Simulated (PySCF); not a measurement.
Gas-phase reaction: B₂H₆ + 2 BH ⇌ 4 BH₂

Computed with PySCF (xtb for GFN2) and rigid-rotor harmonic-oscillator thermochemistry at 1 bar. † marks an energy on the PBE0/def2-TZVP geometry and frequencies; other levels use their own. MP2 and CCSD(T) freeze the core. Open shells (unrestricted): BH₂ (multiplicity 2); the rest are closed-shell singlets. GFN2 has no spin-polarisation term. MP2 isn't extrapolated to the basis-set limit. CCSD(T) isn't extrapolated to the basis-set limit.

```csv
level,"ΔH°(298 K), kJ"
BLYP/def2-TZVP†,299
CCSD(T)/def2-SVP†,[?]
CCSD(T)/def2-TZVPP†,[?]
GFN2-xTB,[?]
HF/def2-TZVP†,109
M06-2X/def2-TZVP†,325
MP2/def2-SVP†,290
MP2/def2-TZVPP†,318
PBE0/def2-SVP†,[?]
LDA/def2-TZVP†,413
ωB97M-V/def2-TZVP†,374
```

### Question
What belongs in the gaps?

### Answer

- CCSD(T)/def2-SVP†, ΔH°(298 K), kJ: 351
- CCSD(T)/def2-TZVPP†, ΔH°(298 K), kJ: 368
- GFN2-xTB, ΔH°(298 K), kJ: 273
- PBE0/def2-SVP†, ΔH°(298 K), kJ: 300
